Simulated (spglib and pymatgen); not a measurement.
KY(PSe3)2: one structure

Here is the system:

```cif
data_K4P8Se24Y4
_chemical_formula_sum 'K4 Y4 P8 Se24'
_space_group_name_H-M_alt 'P 1'
_space_group_IT_number 1
_cell_length_a 6.84903
_cell_length_b 7.55025
_cell_length_c 21.87114
_cell_angle_alpha 90.000
_cell_angle_beta 90.000
_cell_angle_gamma 90.000
loop_
_space_group_symop_operation_xyz
  'x, y, z'
loop_
_atom_site_label
_atom_site_type_symbol
_atom_site_fract_x
_atom_site_fract_y
_atom_site_fract_z
_atom_site_occupancy
K1 K 0.12370 0.51950 0.49600 1
K2 K 0.37630 0.48050 0.99600 1
K3 K 0.62370 0.98050 0.50400 1
K4 K 0.87630 0.01950 0.00400 1
Y1 Y 0.71740 0.81950 0.74870 1
Y2 Y 0.78260 0.18050 0.24870 1
Y3 Y 0.21740 0.68050 0.25130 1
Y4 Y 0.28260 0.31950 0.75130 1
P1 P 0.82370 0.44810 0.11020 1
P2 P 0.67630 0.55190 0.61020 1
P3 P 0.32370 0.05190 0.88980 1
P4 P 0.17630 0.94810 0.38980 1
P5 P 0.30780 0.17140 0.33450 1
P6 P 0.19220 0.82860 0.83450 1
P7 P 0.80780 0.32860 0.66550 1
P8 P 0.69220 0.67140 0.16550 1
Se1 Se 0.62960 0.54860 0.25710 1
Se2 Se 0.87040 0.45140 0.75710 1
Se3 Se 0.12960 0.95140 0.74290 1
Se4 Se 0.37040 0.04860 0.24290 1
Se5 Se 0.88070 0.53960 0.01800 1
Se6 Se 0.61930 0.46040 0.51800 1
Se7 Se 0.38070 0.96040 0.98200 1
Se8 Se 0.11930 0.03960 0.48200 1
Se9 Se 0.91190 0.73660 0.87120 1
Se10 Se 0.58810 0.26340 0.37120 1
Se11 Se 0.41190 0.76340 0.12880 1
Se12 Se 0.08810 0.23660 0.62880 1
Se13 Se 0.56750 0.12760 0.66880 1
Se14 Se 0.93250 0.87240 0.16880 1
Se15 Se 0.06750 0.37240 0.33120 1
Se16 Se 0.43250 0.62760 0.83120 1
Se17 Se 0.88850 0.76590 0.61980 1
Se18 Se 0.61150 0.23410 0.11980 1
Se19 Se 0.38850 0.73410 0.38020 1
Se20 Se 0.11150 0.26590 0.88020 1
Se21 Se 0.07460 0.36760 0.17040 1
Se22 Se 0.42540 0.63240 0.67040 1
Se23 Se 0.57460 0.13240 0.82960 1
Se24 Se 0.92540 0.86760 0.32960 1
```

### Question
What is the symmetry of this crystal? Give space group, standard cell and sites.

### Answer
Orthorhombic, point group 222, Pearson symbol oP40; the primitive cell holds 40 atoms. Sites, in one of the equivalent choices of origin:

Space group P2₁2₁2₁ (No. 19); a = 6.849 Å, b = 7.550 Å, c = 21.871 Å, α = 90.00°, β = 90.00°, γ = 90.00°

| atom | site | symmetry | x | y | z |
|---|---|---|---|---|---|
| K | 4a | 1 | 0.8763 | 0.0195 | 0.0040 |
| Y | 4a | 1 | 0.2174 | 0.6805 | 0.2513 |
| P | 4a | 1 | 0.3237 | 0.0519 | 0.8898 |
| P | 4a | 1 | 0.3078 | 0.1714 | 0.3345 |
| Se | 4a | 1 | 0.3704 | 0.0486 | 0.2429 |
| Se | 4a | 1 | 0.1193 | 0.0396 | 0.4820 |
| Se | 4a | 1 | 0.0881 | 0.2366 | 0.6288 |
| Se | 4a | 1 | 0.0675 | 0.3724 | 0.3312 |
| Se | 4a | 1 | 0.6115 | 0.2341 | 0.1198 |
| Se | 4a | 1 | 0.0746 | 0.3676 | 0.1704 |

Structure: Materials Project mp-571057, relaxed with DFT. (spglib and pymatgen; tolerance 0.01 Å.)
